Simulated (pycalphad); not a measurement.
All values are pycalphad results on the COST 507 light-alloy database (1999) (1 atm), not direct measurements. The data set is of 1999 and partly superseded. The system is extrapolated from its subsystems; higher-order compounds may be missing. Phase fractions are per mole of atoms.

Q: Give the equilibrium state of Al-6.08Cu-3.58Fe (at.%) at 525 K.

A: FCC_A1, fraction 0.667, with 0.10 Cu, <0.01 Fe at.%; ALCU_THETA, fraction 0.181, with 33.2 Cu, no Fe at.%; AL13FE4, fraction 0.152, with no Cu, 23.5 Fe at.%.

Q: Give the equilibrium state of Al-6.08Cu-3.58Fe (at.%) at 825 K.

A: FCC_A1, fraction 0.569, with 2.4 Cu, 0.01 Fe at.%; LIQUID, fraction 0.280, with 16.9 Cu, 0.02 Fe at.%; AL13FE4, fraction 0.151, with no Cu, 23.7 Fe at.%.

Database names, with the compositions (at.%) that they take in these runs: AL13FE4: Al 76 Fe 24; ALCU_THETA: Al 67 Cu 32. FCC_A1 is fcc. An entry "none" or "no" means that the model of the phase leaves that element out.
